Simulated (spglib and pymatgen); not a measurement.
## Nb4VS8: one structure

Given:

```yaml
crystal:
  lattice:
    - [6.70721, 0.00000, 0.00000]
    - [-3.35360, 5.80861, 0.00000]
    - [0.00000, 0.00000, 12.24635]
  atoms:
    - { symbol: Nb, position: [0.00000, 0.00000, 0.75000] }
    - { symbol: Nb, position: [0.00000, 0.00000, 0.25000] }
    - { symbol: Nb, position: [0.49446, 0.98893, 0.75000] }
    - { symbol: Nb, position: [0.50554, 0.01107, 0.25000] }
    - { symbol: Nb, position: [0.50554, 0.49446, 0.25000] }
    - { symbol: Nb, position: [0.49446, 0.50554, 0.75000] }
    - { symbol: Nb, position: [0.01107, 0.50554, 0.75000] }
    - { symbol: Nb, position: [0.98893, 0.49446, 0.25000] }
    - { symbol: V, position: [0.00000, 0.00000, 0.00000] }
    - { symbol: V, position: [0.00000, 0.00000, 0.50000] }
    - { symbol: S, position: [0.66667, 0.33333, 0.37983] }
    - { symbol: S, position: [0.33333, 0.66667, 0.62017] }
    - { symbol: S, position: [0.33333, 0.66667, 0.87983] }
    - { symbol: S, position: [0.66667, 0.33333, 0.12017] }
    - { symbol: S, position: [0.83381, 0.66762, 0.87807] }
    - { symbol: S, position: [0.16619, 0.33238, 0.12193] }
    - { symbol: S, position: [0.16619, 0.83381, 0.37807] }
    - { symbol: S, position: [0.83381, 0.16619, 0.62193] }
    - { symbol: S, position: [0.33238, 0.16619, 0.87807] }
    - { symbol: S, position: [0.66762, 0.83381, 0.12193] }
    - { symbol: S, position: [0.16619, 0.33238, 0.37807] }
    - { symbol: S, position: [0.83381, 0.66762, 0.62193] }
    - { symbol: S, position: [0.83381, 0.16619, 0.87807] }
    - { symbol: S, position: [0.16619, 0.83381, 0.12193] }
    - { symbol: S, position: [0.66762, 0.83381, 0.37807] }
    - { symbol: S, position: [0.33238, 0.16619, 0.62193] }
```

### Question
Determine the space group and list the independent atoms.

### Answer
Hexagonal, point group 6/mmm, Pearson symbol hP26; the primitive cell holds 26 atoms. Sites, in one of the equivalent choices of origin:

Space group P6₃/mmc (No. 194); a = b = 6.7072 Å, c = 12.2463 Å, α = β = 90.00°, γ = 120.00°

```tsv
atom	site	symmetry	x	y	z
Nb	2b	-6m2	0.0000	0.0000	0.2500
Nb	6h	mm2	0.5055	0.0111	0.2500
V	2a	-3m.	0.0000	0.0000	0.0000
S	4f	3m.	0.6667	0.3333	0.1202
S	12k	.m.	0.1662	0.3324	0.1219
```

Structure: Materials Project mp-1194374, relaxed with DFT. (spglib and pymatgen; tolerance 0.01 Å.)
